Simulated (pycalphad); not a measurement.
Source of the numbers: pycalphad with the COST 507 light-alloy database (1999); pressure 1 atm. The data set is of 1999 and partly superseded. Kinetics are ignored, which matters at the lower temperatures.

Molar enthalpy of Mn-8.235Al (wt.%) in equilibrium (SER reference):

```json
[
 {"T (K)": "2200", "H (kJ/mol)": "83.37", "phases": "LIQUID"},
 {"T (K)": "2125", "H (kJ/mol)": "79.96", "phases": "LIQUID"},
 {"T (K)": "2050", "H (kJ/mol)": "76.55", "phases": "LIQUID"},
 {"T (K)": "1975", "H (kJ/mol)": "73.14", "phases": "LIQUID"},
 {"T (K)": "1900", "H (kJ/mol)": "69.73", "phases": "LIQUID"},
 {"T (K)": "1825", "H (kJ/mol)": "66.31", "phases": "LIQUID"},
 {"T (K)": "1750", "H (kJ/mol)": "62.90", "phases": "LIQUID"},
 {"T (K)": "1675", "H (kJ/mol)": "59.49", "phases": "LIQUID"},
 {"T (K)": "1600", "H (kJ/mol)": "56.08", "phases": "LIQUID"},
 {"T (K)": "1525", "H (kJ/mol)": "37.80", "phases": "BCC_A2"},
 {"T (K)": "1450", "H (kJ/mol)": "34.53", "phases": "BCC_A2"},
 {"T (K)": "1375", "H (kJ/mol)": "31.33", "phases": "BCC_A2"},
 {"T (K)": "1300", "H (kJ/mol)": "21.80", "phases": "CUB_A13"},
 {"T (K)": "1225", "H (kJ/mol)": "18.92", "phases": "CUB_A13"},
 {"T (K)": "1150", "H (kJ/mol)": "16.10", "phases": "CUB_A13"},
 {"T (K)": "1075", "H (kJ/mol)": "13.34", "phases": "CUB_A13"},
 {"T (K)": "1000", "H (kJ/mol)": "10.62", "phases": "CUB_A13"},
 {"T (K)": "925", "H (kJ/mol)": "7.96", "phases": "CUB_A13"},
 {"T (K)": "850", "H (kJ/mol)": "5.35", "phases": "CUB_A13"},
 {"T (K)": "775", "H (kJ/mol)": "2.83", "phases": "CUB_A13"},
 {"T (K)": "700", "H (kJ/mol)": "0.38", "phases": "CUB_A13"},
 {"T (K)": "625", "H (kJ/mol)": "-2.00", "phases": "CUB_A13"},
 {"T (K)": "550", "H (kJ/mol)": "-4.32", "phases": "CUB_A13"}
]
```

Cooling from 1600 K to 1525 K, across the freezing range, releases 18.3 kJ/mol, or 361 J/g. The slope is 45 J/(mol K) in the liquid and 44 J/(mol K) just below the solidus, where it includes any heat of precipitation. Liquidus 1582 K, solidus 1581 K. Changes were sought between steps of 75 K, so a narrower field can be missed.

BCC_A2 is bcc; CUB_A13 is β-Mn.
